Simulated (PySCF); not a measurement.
Gas-phase reaction: NH + SiHCl₂ + 2 H₂SiNH ⇌ 2 SiH₂ClNH₂ + SiN

Method: PySCF energies plus ideal-gas RRHO corrections (1 bar). † marks an energy on the PBE0/def2-TZVP geometry and frequencies; other levels use their own. 6-31G* has spherical d functions here. Open shells (unrestricted): NH (multiplicity 3), SiHCl₂ (multiplicity 2), SiN (multiplicity 2); the rest are closed-shell singlets. B3LYP is the form with VWN-RPA correlation. SiHCl₂, H₂SiNH, SiH₂ClNH₂: computed as isolated molecules; such fragments, hydroxides, amides, oligomers or adducts are transient or little studied in the gas.

```tsv
level	ΔH°(298 K), kJ
B3LYP/6-31G*	___
BLYP/def2-TZVP†	-499
M06-2X/def2-TZVP†	-541
PBE/def2-TZVP†	___
PBE0/def2-QZVP†	-516
PBE0/def2-SVP†	___
PBE0/def2-TZVP	-514
LDA/def2-TZVP†	___
ωB97M-V/def2-TZVP†	-539
ωB97X-V/def2-TZVP†	-533
```

### Question
Fill in the missing entries.

### Answer

- B3LYP/6-31G*, ΔH°(298 K), kJ: -512
- PBE/def2-TZVP†, ΔH°(298 K), kJ: -517
- PBE0/def2-SVP†, ΔH°(298 K), kJ: -520
- LDA/def2-TZVP†, ΔH°(298 K), kJ: -602
